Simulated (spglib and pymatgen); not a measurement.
# Cs₂FeF₅: a form to analyse

An unreduced description of a crystal follows.

```
CELL_PARAMETERS angstrom
      0.00000     5.99802    12.60604
      7.83682    -5.99802    12.60604
      7.83682    -5.99802     0.00000
ATOMIC_POSITIONS crystal
  Cs 0.18961 0.63484 0.73577
  Cs 0.68961 0.80392 0.06669
  Cs 0.32971 0.35435 0.65636
  Cs 0.82971 0.80421 0.70650
  Cs 0.99169 0.00184 0.67085
  Cs 0.35159 0.83247 0.70012
  Cs 0.85159 0.28233 0.75026
  Cs 0.49169 0.83276 0.33993
  F  0.77360 0.01828 0.70667
  F  0.11639 0.36367 0.43372
  F  0.59065 0.81834 0.70331
  F  0.27360 0.25250 0.97245
  F  0.83178 0.89497 0.11781
  F  0.36700 0.92488 0.89347
  F  0.06491 0.27301 0.97290
  F  0.33178 0.25945 0.25333
  F  0.81430 0.71180 0.51315
  F  0.40770 0.61840 0.69995
  F  0.31430 0.47758 0.24737
  F  0.86700 0.15910 0.15925
  F  0.56491 0.41515 0.33076
  F  0.09065 0.31834 0.20331
  F  0.61639 0.22153 0.07586
  F  0.34952 0.74171 0.28881
  F  0.59065 0.31834 0.70331
  F  0.90770 0.38418 0.43417
  F  0.84952 0.37723 0.15329
  F  0.09065 0.81834 0.20331
  Fe 0.68589 0.16079 0.70610
  Fe 0.49541 0.47589 0.70052
  Fe 0.99541 0.35127 0.32514
  Fe 0.18589 0.28541 0.08148
```

Problem. Determine the space group and list the independent atoms.

Solution. Orthorhombic, point group mmm, Pearson symbol oP32; the primitive cell holds 32 atoms. Sites, in one of the equivalent choices of origin:

Space group Pnma (No. 62); a = 7.8368 Å, b = 5.9980 Å, c = 12.6060 Å, α = 90.00°, β = 90.00°, γ = 90.00°

| atom | site | symmetry | x | y | z |
|---|---|---|---|---|---|
| Cs | 4c | .m. | 0.0109 | 0.2500 | 0.7751 |
| Cs | 4c | .m. | 0.3490 | 0.2500 | 0.0845 |
| Fe | 4c | .m. | 0.3452 | 0.2500 | 0.4377 |
| F | 4c | .m. | 0.2243 | 0.2500 | 0.5711 |
| F | 8d | 1 | 0.2033 | 0.0203 | 0.3829 |
| F | 4a | -1 | 0.0000 | 0.0000 | 0.0000 |
| F | 4c | .m. | 0.4911 | 0.2500 | 0.3178 |

The structure is the DFT-relaxed one (GGA, GGA+U or r2SCAN) of Materials Project entry mp-1213714. By spglib and pymatgen, symprec 0.01 Å.
